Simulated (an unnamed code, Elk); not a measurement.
# How InF (model structure) absorbs and reflects light

Aim: the dielectric function of InF (model structure), and the optical constants that follow from it. The cell was made here by substitution or stacking, whether or not such a phase is known. It was built so: All Cl replaced by F in the Cmc2_1 structure of InCl. The cell is first relaxed with the unnamed code.

Program: Elk 11.2.3 (patched build). Level of theory: DFT, LDA, all-electron APW+lo, Dirac cores, scalar-relativistic bands, independent-particle optical response without local fields. Results are calculated unless marked as measured.

## 1. The structure

It takes space group Cmc2_1 (No. 36, orthorhombic). Conventional cell: a = 3.679 Å, b = 10.375 Å, c = 3.790 Å, α = 90.00°, β = 90.00°, γ = 90.00°. Nearest to In lie 1 F at 2.40 Å. Nearest to F lie 1 In at 2.40 Å. All Cl replaced by F in the Cmc2_1 structure of InCl. Farther neighbours and most contacts between anions are not listed.

## 2. Relaxation

Spectra hang on bond lengths, so the cell is first brought to its minimum.

This step: DFT, LDA, plane-wave PAW, default files, scalar-relativistic, relaxation (unnamed code).

input.yaml reads:

```yaml
crystal:
  lattice:
    - [1.83960497, -5.18753026, 0.0]
    - [1.83960497, 5.18753026, 0.0]
    - [0.0, 0.0, 3.78989226]
  atoms:
    - { symbol: In, position: [0.613621, 0.386379, 0.750097] }
    - { symbol: In, position: [0.386379, 0.613621, 0.250097] }
    - { symbol: F, position: [0.844461, 0.155539, 0.765903] }
    - { symbol: F, position: [0.155539, 0.844461, 0.265903] }
kpoints:
  mp_grid: { grid: [7, 7, 6] }
scf:
  occupations: { method: fermi_dirac, width: 0.05 }
hamiltonian:
  xc: lda
output:
  forces: true
  stress: true
relax:
  f_tol: 0.02
  max_steps: 50
  cell: {}
```

On the command line:

```console
$ dft run input.yaml --threads 2 --pin off --max-ram 5120MiB --backend cpu --events-out ev --progress --plain --runs-dir out
```

Numbers of over 12 decimals in the logs are rounded to 6 here.

The program printed:

```text
Engine: dft, aarch64-unknown-linux-gnu
Pseudopotentials: kind: paw
Pseudopotential: In, paw, valence charge 13, recommended cutoff 420 eV (normal), In.paw
Pseudopotential: F, paw, valence charge 7, recommended cutoff 420 eV (normal), F.paw
Functional definition: SPW92
  exchange = slater_x
  correlation = pw_c
Crystal: 4 atoms, lattice volume = 72.334 Å³
Basis set: ecut = 420 eV, 1407 PW (Γ)
Bands: 24, of which v1, the nominal top of the filled ones, is band 20 counted from 1 (19 counted from 0)
Symmetry: 4 space group operations
Space group: Cmc21 (ITA 36), of the structure as read, at distance tolerance 4.2e-5 Å
k-points: 64 of 294 (time reversal used)
Non-local potential: In, projectors of the file, l = 0: 2, l = 1: 2, l = 2: 2, l = 3: 2
Non-local potential: F, projectors of the file, l = 0: 2, l = 1: 2, l = 2: 1
PAW form: soft (Blöchl's): semilocal exchange-correlation on the pseudo side does not see the compensation charge
PAW frozen core: In, regenerated for the run's functional, and the local potential with it (the file was generated under x = pbe(κ = 0.804, μ = 0.219515), c = pbe(β = 0.066725))
PAW frozen core: F, regenerated for the run's functional, and the local potential with it (the file was generated under x = pbe(κ = 0.804, μ = 0.219515), c = pbe(β = 0.066725))
PAW one-centre angular grid: In, 590 points (default); XC on 64 Gauss nodes
PAW one-centre angular grid: F, 110 points (default); XC on 64 Gauss nodes
Initial density: superposition of atomic densities (neutral atoms: chi_scale 0, normalization atom), corrected by the library's trained network
Initial wavefunctions: pseudopotential atomic-orbital guess
Functional: x = slater, c = lda
SCF iter   1: F=—  HF=-12502.321820 eV  |F-HF|=—  |Δ(HF+E_count)|=         —  Δρ=1.90e-2  dr2=2.04e-1  ethr=1.77e-3  ⟨swp⟩=6.0  Hψ=6374  notcnv=0
preconditioner: auto → Resta (q_TF=auto, 2.472 Å⁻¹)  ε∞=4.6  [insulator: Δε(μ)=0.182 eV  Ē_g=14.590 eV  σ=0.050 eV  W_gap=0.70  n_scr=22 (ndim 8)  ℏωp=27.6 eV  f_vac=0.004  D(μ)=0.20/eV (n_scr^D=0)  ε∞_Penn≈4.6]
SCF iter   2: F=—  HF=-12502.272416 eV  |F-HF|=—  |Δ(HF+E_count)|=   4.94e-2  Δρ=5.36e-3  dr2=2.21e-2  ethr=5.09e-4  ⟨swp⟩=2.6  Hψ=3177  notcnv=0
SCF iter   3: F=—  HF=-12502.266474 eV  |F-HF|=—  |Δ(HF+E_count)|=   5.94e-3  Δρ=1.35e-3  dr2=1.24e-3  ethr=5.53e-5  ⟨swp⟩=2.3  Hψ=2446  notcnv=0
SCF iter   4: F=—  HF=-12502.266067 eV  |F-HF|=—  |Δ(HF+E_count)|=   4.07e-4  Δρ=1.68e-4  dr2=2.14e-5  ethr=3.09e-6  ⟨swp⟩=2.5  Hψ=2439  notcnv=0
SCF iter   5: F=—  HF=-12502.266066 eV  |F-HF|=—  |Δ(HF+E_count)|=   7.78e-7  Δρ=5.51e-5  dr2=2.29e-6  ethr=5.36e-8  ⟨swp⟩=2.3  Hψ=2637  notcnv=0
SCF iter   6: F=-12502.266066 eV  HF=-12502.266066 eV  |F-HF|=2.96e-8  |Δ(HF+E_count)|=   1.76e-7  Δρ=1.12e-5  dr2=9.58e-8  ethr=2.50e-10  ⟨swp⟩=3.7  Hψ=6893  notcnv=0
SCF 1 converged in 6 iterations: F = -12502.266066 eV  dr2 = 9.58e-8
  greatest PAW one-centre occupation: 0.985 electrons in one spin orbital (limit 2), on the In atom at site 0 (counted from 0), in its partial waves of l = 2
relax step   1: F+E_penalty+E_count = -12502.26606620 eV  Δ(F+E_penalty+E_count) = +0.000e0 eV  max|allowed force component| = 6.019e-1 eV/Å  Δτ_max = 0.0000 Å  P = -0.728 GPa  Ω = 72.334 Å³  (6 SCF iters, dr2 threshold 1.00e-7 eV, accepted)
Crystal: 4 atoms, lattice volume = 73.851 Å³
Basis set: ecut = 420 eV, 1439 PW (Γ)
Initial density: handed on by an earlier stage of this run
Initial wavefunctions: those handed on with the density
iter 1 solved again at ethr=5.09e-4 eV; its pass at ethr=3.10e-3 eV (dr2=2.03e-1 eV) is discarded
SCF iter   1: F=—  HF=-12502.445270 eV  |F-HF|=—  |Δ(HF+E_count)|=         —  Δρ=1.71e-2  dr2=2.03e-1  ethr=5.09e-4  ⟨swp⟩=1.0  Hψ=9532  notcnv=0
preconditioner: auto → none  [insulator: Δε(μ)=0.443 eV  Ē_g=14.957 eV  σ=0.050 eV  W_gap=0.97  n_scr=14 (ndim 8)  ℏωp=27.3 eV  f_vac=0.016  D(μ)=0.01/eV (n_scr^D=0)  ε∞_Penn≈4.3]
SCF iter   2: F=—  HF=-12502.383787 eV  |F-HF|=—  |Δ(HF+E_count)|=   6.15e-2  Δρ=7.26e-3  dr2=5.18e-2  ethr=5.08e-4  ⟨swp⟩=3.0  Hψ=3107  notcnv=0
SCF iter   3: F=—  HF=-12502.371567 eV  |F-HF|=—  |Δ(HF+E_count)|=   1.22e-2  Δρ=4.20e-3  dr2=9.01e-3  ethr=1.30e-4  ⟨swp⟩=2.2  Hψ=3277  notcnv=0
SCF iter   4: F=—  HF=-12502.369704 eV  |F-HF|=—  |Δ(HF+E_count)|=   1.86e-3  Δρ=1.71e-3  dr2=1.22e-3  ethr=2.25e-5  ⟨swp⟩=2.1  Hψ=2386  notcnv=0
SCF iter   5: F=—  HF=-12502.369415 eV  |F-HF|=—  |Δ(HF+E_count)|=   2.89e-4  Δρ=7.30e-4  dr2=7.79e-5  ethr=3.06e-6  ⟨swp⟩=3.0  Hψ=2825  notcnv=0
SCF iter   6: F=—  HF=-12502.369433 eV  |F-HF|=—  |Δ(HF+E_count)|=   1.81e-5  Δρ=1.42e-4  dr2=2.54e-6  ethr=1.95e-7  ⟨swp⟩=2.2  Hψ=2412  notcnv=0
SCF iter   7: F=-12502.369434 eV  HF=-12502.369434 eV  |F-HF|=1.68e-8  |Δ(HF+E_count)|=   9.66e-7  Δρ=1.72e-5  dr2=4.45e-8  ethr=1.00e-9  ⟨swp⟩=4.6  Hψ=5561  notcnv=0
SCF 2 converged in 7 iterations: F = -12502.369434 eV  dr2 = 4.45e-8
  greatest PAW one-centre occupation: 0.986 electrons in one spin orbital (limit 2), on the In atom at site 1 (counted from 0), in its partial waves of l = 2
relax step   2: F+E_penalty+E_count = -12502.36943412 eV  Δ(F+E_penalty+E_count) = -1.034e-1 eV  max|allowed force component| = 3.741e-1 eV/Å  Δτ_max = 0.1257 Å  P = +0.259 GPa  Ω = 73.851 Å³  energy of the carried Pulay correction = -4.653e-3 eV  (7 SCF iters, dr2 threshold 4.00e-7 eV, accepted)
Crystal: 4 atoms, lattice volume = 73.903 Å³
Basis set: ecut = 420 eV, 1443 PW (Γ)
iter 1 solved again at ethr=4.54e-4 eV; its pass at ethr=3.10e-3 eV (dr2=1.82e-1 eV) is discarded
SCF iter   1: F=—  HF=-12502.481178 eV  |F-HF|=—  |Δ(HF+E_count)|=         —  Δρ=1.34e-2  dr2=1.79e-1  ethr=4.54e-4  ⟨swp⟩=1.0  Hψ=8321  notcnv=0
preconditioner: auto → none  [insulator: Δε(μ)=0.321 eV  Ē_g=14.852 eV  σ=0.050 eV  W_gap=0.91  n_scr=14 (ndim 8)  ℏωp=27.3 eV  f_vac=0.013  D(μ)=0.05/eV (n_scr^D=0)  ε∞_Penn≈4.4]
SCF iter   2: F=—  HF=-12502.443066 eV  |F-HF|=—  |Δ(HF+E_count)|=   3.81e-2  Δρ=7.72e-3  dr2=7.38e-2  ethr=4.48e-4  ⟨swp⟩=2.9  Hψ=3073  notcnv=0
SCF iter   3: F=—  HF=-12502.425011 eV  |F-HF|=—  |Δ(HF+E_count)|=   1.81e-2  Δρ=3.33e-3  dr2=3.52e-3  ethr=1.85e-4  ⟨swp⟩=3.0  Hψ=3396  notcnv=0
SCF iter   4: F=—  HF=-12502.424157 eV  |F-HF|=—  |Δ(HF+E_count)|=   8.54e-4  Δρ=1.43e-3  dr2=5.01e-4  ethr=8.80e-6  ⟨swp⟩=2.0  Hψ=2811  notcnv=0
SCF iter   5: F=—  HF=-12502.424071 eV  |F-HF|=—  |Δ(HF+E_count)|=   8.67e-5  Δρ=5.60e-4  dr2=2.88e-5  ethr=1.25e-6  ⟨swp⟩=2.0  Hψ=2484  notcnv=0
SCF iter   6: F=—  HF=-12502.424082 eV  |F-HF|=—  |Δ(HF+E_count)|=   1.15e-5  Δρ=4.44e-5  dr2=2.29e-7  ethr=1.00e-9  ⟨swp⟩=4.1  Hψ=6386  notcnv=0
[...]
relax step  13: F+E_penalty+E_count = -12502.59290520 eV  Δ(F+E_penalty+E_count) = -2.054e-4 eV  max|allowed force component| = 4.338e-2 eV/Å  Δτ_max = 0.0462 Å  P = -0.271 GPa  Ω = 68.517 Å³  energy of the carried Pulay correction = +1.215e-2 eV  (8 SCF iters, accepted)
relax step  14: F+E_penalty+E_count = -12502.59218666 eV  Δ(F+E_penalty+E_count) = +7.185e-4 eV  max|allowed force component| = 6.153e-2 eV/Å  Δτ_max = 0.0210 Å  P = -0.227 GPa  Ω = 68.705 Å³  energy of the carried Pulay correction = +1.153e-2 eV  (6 SCF iters, dr2 threshold 2.54e-7 eV, rejected (line search))
relax step  15: F+E_penalty+E_count = -12502.59332677 eV  Δ(F+E_penalty+E_count) = -4.216e-4 eV  max|allowed force component| = 5.780e-3 eV/Å  Δτ_max = 0.0102 Å  P = -0.038 GPa  Ω = 68.606 Å³  energy of the carried Pulay correction = +1.186e-2 eV  (9 SCF iters, accepted)
relax step  16: F+E_penalty+E_count = -12502.59315555 eV  Δ(F+E_penalty+E_count) = +1.712e-4 eV  max|allowed force component| = 2.325e-3 eV/Å  Δτ_max = 0.0105 Å  P = -0.011 GPa  Ω = 68.689 Å³  energy of the carried Pulay correction = +1.159e-2 eV  (10 SCF iters, accepted)
relax step  17: F+E_penalty+E_count = -12502.59338855 eV  Δ(F+E_penalty+E_count) = -2.330e-4 eV  max|allowed force component| = 4.995e-4 eV/Å  Δτ_max = 0.0014 Å  P = +0.001 GPa  Ω = 68.624 Å³  energy of the carried Pulay correction = +1.180e-2 eV  (7 SCF iters, dr2 threshold 6.82e-9 eV, accepted)
relax step  18: F+E_penalty+E_count = -12502.61418564 eV  Δ(F+E_penalty+E_count) = -2.080e-2 eV  max|allowed force component| = 1.818e-3 eV/Å  Δτ_max = 0.0000 Å  P = +0.368 GPa  Ω = 68.624 Å³  stress off target by 7.31e-1 GPa  SCF on the basis re-selected at this cell (its energy is not comparable with the rows above)  (7 SCF iters)
relax step  19: F+E_penalty+E_count = -12502.61516789 eV  Δ(F+E_penalty+E_count) = -9.822e-4 eV  max|allowed force component| = 1.964e-2 eV/Å  Δτ_max = 0.0094 Å  P = -0.104 GPa  Ω = 69.312 Å³  energy of the carried Pulay correction = -2.186e-3 eV  (6 SCF iters, dr2 threshold 4.00e-7 eV, accepted)
relax step  20: F+E_penalty+E_count = -12502.61519938 eV  Δ(F+E_penalty+E_count) = -3.149e-5 eV  max|allowed force component| = 1.316e-3 eV/Å  Δτ_max = 0.0059 Å  P = -0.025 GPa  Ω = 69.355 Å³  energy of the carried Pulay correction = -2.321e-3 eV  (6 SCF iters, dr2 threshold 1.27e-7 eV, accepted)
relax step  21: F+E_penalty+E_count = -12502.61796564 eV  Δ(F+E_penalty+E_count) = -2.766e-3 eV  max|allowed force component| = 1.488e-3 eV/Å  Δτ_max = 0.0000 Å  P = +0.041 GPa  Ω = 69.355 Å³  stress off target by 1.18e-1 GPa  SCF on the basis re-selected at this cell (its energy is not comparable with the rows above)  (6 SCF iters)
relax step  22: F+E_penalty+E_count = -12502.61745297 eV  Δ(F+E_penalty+E_count) = +5.127e-4 eV  max|allowed force component| = 5.409e-3 eV/Å  Δτ_max = 0.0047 Å  P = -0.050 GPa  Ω = 69.552 Å³  energy of the carried Pulay correction = -6.203e-4 eV  (6 SCF iters, dr2 threshold 3.51e-8 eV, accepted)
relax step  23: F+E_penalty+E_count = -12502.61750398 eV  Δ(F+E_penalty+E_count) = -5.102e-5 eV  max|allowed force component| = 2.503e-2 eV/Å  Δτ_max = 0.0038 Å  P = +0.104 GPa  Ω = 69.518 Å³  energy of the carried Pulay correction = -5.033e-4 eV  (6 SCF iters, dr2 threshold 1.93e-8 eV, rejected (line search))
relax step  24: F+E_penalty+E_count = -12502.61764055 eV  Δ(F+E_penalty+E_count) = -1.876e-4 eV  max|allowed force component| = 2.606e-3 eV/Å  Δτ_max = 0.0035 Å  P = -0.006 GPa  Ω = 69.505 Å³  energy of the carried Pulay correction = -4.638e-4 eV  (6 SCF iters, accepted)
iter 1 solved again at ethr=5.11e-8 eV; its pass at ethr=3.10e-3 eV (dr2=2.04e-5 eV) is discarded
SCF iter   1: F=—  HF=-12502.618190 eV  |F-HF|=—  |Δ(HF+E_count)|=         —  Δρ=4.29e-5  dr2=1.67e-7  ethr=5.11e-8  ⟨swp⟩=3.5  Hψ=10965  notcnv=0
preconditioner: auto → none  [insulator: Δε(μ)=0.136 eV  Ē_g=15.302 eV  σ=0.050 eV  W_gap=0.58  n_scr=14 (ndim 8)  ℏωp=28.2 eV  f_vac=0.000  D(μ)=0.38/eV (n_scr^D=0)  ε∞_Penn≈4.4]
SCF iter   2: F=—  HF=-12502.618188 eV  |F-HF|=—  |Δ(HF+E_count)|=   1.87e-6  Δρ=1.93e-5  dr2=3.09e-8  ethr=4.18e-10  ⟨swp⟩=2.0  Hψ=2445  notcnv=0
SCF iter   3: F=—  HF=-12502.618188 eV  |F-HF|=—  |Δ(HF+E_count)|=   3.54e-8  Δρ=3.48e-6  dr2=2.66e-9  ethr=7.72e-11  ⟨swp⟩=2.3  Hψ=2307  notcnv=0
SCF iter   4: F=—  HF=-12502.618188 eV  |F-HF|=—  |Δ(HF+E_count)|=  4.69e-10  Δρ=6.76e-7  dr2=4.39e-10  ethr=6.65e-12  ⟨swp⟩=2.0  Hψ=2818  notcnv=0
iter 5 did not close the SCF: its close was put off for the readings that it lacked (scf_convergence_deferred on its scf_iter line)
SCF iter   5: F=-12502.618188 eV  HF=-12502.618188 eV  |F-HF|=1.82e-12  |Δ(HF+E_count)|=  9.28e-11  Δρ=3.04e-7  dr2=9.48e-12  ethr=1.10e-12  ⟨swp⟩=2.0  Hψ=2634  notcnv=0
SCF iter   6: F=-12502.618188 eV  HF=-12502.618188 eV  |F-HF|=7.28e-12  |Δ(HF+E_count)|=  5.46e-12  Δρ=2.32e-8  dr2=8.86e-14  ethr=1.00e-12  ⟨swp⟩=2.7  Hψ=4687  notcnv=0
SCF 25 converged in 6 iterations: F = -12502.618188 eV  dr2 = 8.86e-14
relax step  25: F+E_penalty+E_count = -12502.61818831 eV  Δ(F+E_penalty+E_count) = -5.478e-4 eV  max|allowed force component| = 2.639e-3 eV/Å  Δτ_max = 0.0000 Å  P = +0.000 GPa  Ω = 69.505 Å³  stress off target by 3.17e-2 GPa  SCF on the basis re-selected at this cell (its energy is not comparable with the rows above)  (6 SCF iters)
basis re-selected at this cell: Δ(F+E_penalty+E_count) = -5.478e-4 eV, ΔP = +0.006 GPa vs the last step (what re-selecting the basis moved, of the pressure what is left beyond the Pulay correction that the steps carried, after the strain that the cell walked since its last selection, with what the two solves' SCF thresholds leave and, on support functions, any second-order correction that the steps lacked; it is no m [...]
SCF converged after 6 iterations
Free energy (F): -12502.618188 eV
Harris-Foulkes:  -12502.618188 eV  (|F-HF|=7.28e-12)
Internal energy: -12502.614754 eV  (E = F + TS)
E sigma→0 (E₀):  -12502.616471 eV
Entropy (-TS):   -0.003434 eV (-0.859 meV/atom)
Fermi energy:    8.628961 eV
--- Per-component energies (eV) ---
  E_band       = -123.461594
  E_kinetic    = 893.782113
  E_local      = -3346.760097  (includes V_loc(G=0)·N_el)
  E_nonlocal   = 891.557478
  E_hartree    = 1287.071077
  E_xc         = -583.840879
  E_vxc        = -404.711098  (∫ρ·V_xc dr)
  E_paw        = -8400.215027  (= ΣΔE_a)
  E_vpaw       = -731.476228  (= ΣTr[D̂ρ^β])
  E_aug_tail   = 0.004082  (compensation charges beyond the density's cutoff)
  E_ewald      = -3245.009077
  E_core_change = 0.795576  (= ΣΔE_core)
  E_smearing   = -0.003434  (= −TS)
  E_closure    = 0.000000  (closes the sum)
  Σ components = -12502.618188   (vs F -12502.618188, Δ=0.00e0)
--- Forces (eV/Å), atoms counted from 1 ---
  atom   1  In    -0.00000000    -0.00263864    -0.00086081
  atom   2  In     0.00000000     0.00263864    -0.00086081
  atom   3  F     -0.00000000    -0.00187929     0.00086332
  atom   4  F      0.00000000     0.00187929     0.00086332
  max |Σ_I F_I| component: 5.04e-6 eV/Å
--- Stress (GPa, compression-positive) ---
       -0.003101      -0.000000       0.000000
       -0.000000      -0.027576      -0.000000
        0.000000      -0.000000       0.031667
  P = ⅓ Tr σ = 0.0003 GPa (0.003 kbar)
--- Relaxed structure (22 steps of the walk, 18 accepted, 3 SCFs on fresh bases) ---
  F+E_penalty+E_count = -12502.61818831 eV   max|allowed force component| = 2.639e-3 eV/Å   (the final SCF, on the basis selected at the relaxed cell)
  cell:  # Å, volume = 69.5049 Å³
    - [1.549304, -5.514608, 0.0]
    - [1.549304, 5.514608, 0.0]
    - [0.0, 0.0, 4.067560]
  atoms:
    - { symbol: In, position: [0.611042, 0.388958, 0.704361] }
    - { symbol: In, position: [0.388958, 0.611042, 0.204361] }
    - { symbol: F, position: [0.809747, 0.190253, 0.811639] }
    - { symbol: F, position: [0.190253, 0.809747, 0.311639] }
```

The job ended after 2 min (2 threads of Arm Neoverse V2, shared host; peak memory 0.42 GiB).

The steps of the relaxation (22 of 25):

| step | energy less that of the first step (eV) | largest force component (eV/Å) | pressure (GPa) | volume (Å³) |
| --- | --- | --- | --- | --- |
| 1 | 0.0000 | 0.6019 | -0.73 | 72.33 |
| 2 | -0.1034 | 0.3741 | 0.26 | 73.85 |
| 3 | -0.1580 | 0.2480 | -0.16 | 73.90 |
| 4 | -0.2416 | 0.1634 | -1.29 | 72.34 |
| 6 | -0.3149 | 0.0808 | 0.90 | 65.71 |
| 7 | -0.3154 | 0.1156 | -0.69 | 68.32 |
| 8 | -0.3216 | 0.0308 | -0.20 | 68.09 |
| 9 | -0.3247 | 0.0269 | 0.01 | 67.56 |
| 10 | -0.3266 | 0.0261 | 0.18 | 67.70 |
| 11 | -0.2609 | 0.3439 | 1.98 | 69.98 |
| 12 | -0.3108 | 0.2238 | -1.53 | 70.08 |
| 14 | -0.3261 | 0.0615 | -0.23 | 68.70 |
| 15 | -0.3273 | 0.0058 | -0.04 | 68.61 |
| 16 | -0.3271 | 0.0023 | -0.01 | 68.69 |
| 17 | -0.3273 | 0.0005 | 0.00 | 68.62 |
| 18* | -0.3481 | 0.0018 | 0.37 | 68.62 |
| 19 | -0.3491 | 0.0196 | -0.10 | 69.31 |
| 20 | -0.3491 | 0.0013 | -0.03 | 69.35 |
| 22 | -0.3514 | 0.0054 | -0.05 | 69.55 |
| 23 | -0.3514 | 0.0250 | 0.10 | 69.52 |
| 24 | -0.3516 | 0.0026 | -0.01 | 69.50 |
| 25* | -0.3521 | 0.0026 | 0.00 | 69.50 |

Relaxation steps marked * repeat the geometry before them on a plane-wave basis chosen anew for their cell, so energy and pressure can jump there. Other such steps can lie between the rows shown. Relaxation steps 11, 12, 14, 23 were tried and not accepted.

The run keeps the 4 symmetry operations that it works with, so distortions that break them were not tested.

| cell as run | before | after | change |
| --- | --- | --- | --- |
| a (Å) | 5.504 | 5.728 | +4.1 % |
| b (Å) | 5.504 | 5.728 | +4.1 % |
| c (Å) | 3.790 | 4.068 | +7.3 % |
| γ (°) | 140.95 | 148.62 | +5.4 % |
| volume (Å³/atom) | 18.08 | 17.38 | -3.9 % |

The atoms that moved most (Å, as changes of fractional coordinates times the final cell):

| atom | dx | dy | dz | length |
| --- | --- | --- | --- | --- |
| F3 | 0.000 | 0.383 | 0.186 | 0.426 |
| F4 | 0.000 | -0.383 | 0.186 | 0.426 |
| In1 | 0.000 | 0.028 | -0.186 | 0.188 |
| In2 | 0.000 | -0.028 | -0.186 | 0.188 |

The relaxation ends with a largest force component of 0.0026 eV/Å and a pressure of 0.00 GPa.

(Part 1 of 2 ends here.)

[Machine, clock and banner lines and Python warnings are left out of the logs.]

[Logs are printed without paths, hosts, clocks, repeated set-up lines and the standing remarks that a program may print on its own settings, such as how far it seeks lower states.]

[Hosts, paths, dates, database ids (printed as entryN), source tags and the programs' standing remarks are cut or masked in the printed files.]
